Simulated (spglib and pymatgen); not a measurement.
Total pair distribution g(r) of the ideal crystal, all pairs weighted alike, broadened by a Gaussian of σ = 0.08 Å:

(r (Å), g(r)): (2.1, 0.00); (2.2, 0.04); (2.3, 0.77); (2.4, 3.41); (2.5, 4.83); (2.6, 3.63); (2.7, 1.83); (2.8, 1.31); (2.9, 0.83); (3.0, 0.44); (3.1, 0.35); (3.2, 0.10); (3.3, 0.02); (3.4, 0.18); (3.5, 0.68); (3.6, 0.83); (3.7, 0.50); (3.8, 0.52); (3.9, 1.00); (4.0, 0.72); (4.1, 0.70); (4.2, 0.83); (4.3, 0.89); (4.4, 1.52); (4.5, 2.16); (4.6, 2.75); (4.7, 2.59); (4.8, 1.56); (4.9, 0.90); (5.0, 0.79); (5.1, 0.51); (5.2, 0.23); (5.3, 0.08); (5.4, 0.05); (5.5, 0.25); (5.6, 0.56); (5.7, 0.56); (5.8, 0.56); (5.9, 1.10); (6.0, 1.70)

Task: Pick the candidate that matches the pair distribution.
A. Lu6GaNi2, Immm (No. 71), a = 9.0478 Å, b = 9.2654 Å, c = 9.5970 Å, α = β = γ = 90.00°
B. Ho4Ga12Ni, Im-3m (No. 229), a = b = c = 8.4722 Å, α = β = γ = 90.00°
C. Ga3Ni5Ge2, Cmcm (No. 63), a = 3.9048 Å, b = 12.1355 Å, c = 11.1550 Å, α = β = γ = 90.00°
D. Ca4Ni4Ge3, Cmcm (No. 63), a = 4.1760 Å, b = 10.3851 Å, c = 19.8288 Å, α = β = γ = 90.00°

Result: C, Ga3Ni5Ge2, Cmcm (No. 63), a = 3.9048 Å, b = 12.1355 Å, c = 11.1550 Å, α = β = γ = 90.00°

Other candidates: Ho4Ga12Ni, DFT-relaxed, Materials Project mp-1106064; Ca4Ni4Ge3, DFT-relaxed, Materials Project mp-1192309; Lu6GaNi2, DFT-relaxed, Materials Project mp-1105906.

Coordinates from mp-29749 of the Materials Project (computed, not measured). Analysis: spglib and pymatgen, 0.01 Å.
